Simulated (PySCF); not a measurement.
Gas-phase reaction: C2HF5 + 3 C3H5 (allyl) ⇌ 5 CF + 2 C3H8

Method: PySCF energies plus ideal-gas RRHO corrections (1 bar). S°(298 K) at PBE0/def2-TZVP differs from the NASA 1993 table for C3H5 (allyl) (-17 J/mol/K); whether the harmonic model or the table's entry is off was not settled. † marks an energy on the PBE0/def2-TZVP geometry and frequencies; other levels use their own. MP2 freezes the core. Open shells (unrestricted): C3H5 (allyl) (multiplicity 2), CF (multiplicity 2, electronic degeneracy 4); the rest are closed-shell singlets. Spin-orbit splitting is ignored; it lowers the true energy and changes the entropy of CF. MP2 isn't extrapolated to the basis-set limit; its ΔH°(298 K) is 1603.9 kJ in def2-SVP and 1606.1 kJ in def2-TZVPP. The harmonic model lacks anharmonicity and excited electronic states, which grow with temperature; levels with a mode under 35 cm⁻¹ are left out. Internal rotation in C2HF5, C3H8 is treated as a harmonic vibration of one conformer, which makes the entropy rough. Warning, spin contamination: C3H5 (allyl) (HF/def2-TZVP†, MP2/def2-TZVPP†).

ΔH° and ΔS° at 298 K: BLYP/def2-TZVP† 1567 kJ, 496 J/K; HF/def2-TZVP† 1379 kJ, 496 J/K; MP2/def2-TZVPP† 1606 kJ, 496 J/K; PBE/def2-SVP 1734 kJ, 491 J/K; PBE/def2-TZVP† 1679 kJ, 496 J/K; PBE0/def2-SVP† 1733 kJ, 496 J/K.

Task: With the heat capacities included, give log10 K (1 bar) at 1200, 1400, 1800, 2000, 2500 K from BLYP/def2-TZVP†, HF/def2-TZVP†, MP2/def2-TZVPP†, PBE/def2-SVP, PBE/def2-TZVP†, PBE0/def2-SVP†.

Result: 
```json
[
 {"T (K)": "1200", "BLYP/def2-TZVP†": "-42.8", "HF/def2-TZVP†": "-34.6", "MP2/def2-TZVPP†": "-44.5", "PBE/def2-SVP": "-50.4", "PBE/def2-TZVP†": "-47.7", "PBE0/def2-SVP†": "-50.0"},
 {"T (K)": "1400", "BLYP/def2-TZVP†": "-33.2", "HF/def2-TZVP†": "-26.2", "MP2/def2-TZVPP†": "-34.7", "PBE/def2-SVP": "-39.8", "PBE/def2-TZVP†": "-37.4", "PBE0/def2-SVP†": "-39.4"},
 {"T (K)": "1800", "BLYP/def2-TZVP†": "-20.5", "HF/def2-TZVP†": "-15.0", "MP2/def2-TZVPP†": "-21.6", "PBE/def2-SVP": "-25.6", "PBE/def2-TZVP†": "-23.7", "PBE0/def2-SVP†": "-25.3"},
 {"T (K)": "2000", "BLYP/def2-TZVP†": "-16.0", "HF/def2-TZVP†": "-11.1", "MP2/def2-TZVPP†": "-17.0", "PBE/def2-SVP": "-20.7", "PBE/def2-TZVP†": "-19.0", "PBE0/def2-SVP†": "-20.4"},
 {"T (K)": "2500", "BLYP/def2-TZVP†": "-8.1", "HF/def2-TZVP†": "-4.2", "MP2/def2-TZVPP†": "-8.9", "PBE/def2-SVP": "-11.9", "PBE/def2-TZVP†": "-10.4", "PBE0/def2-SVP†": "-11.6"}
]
```
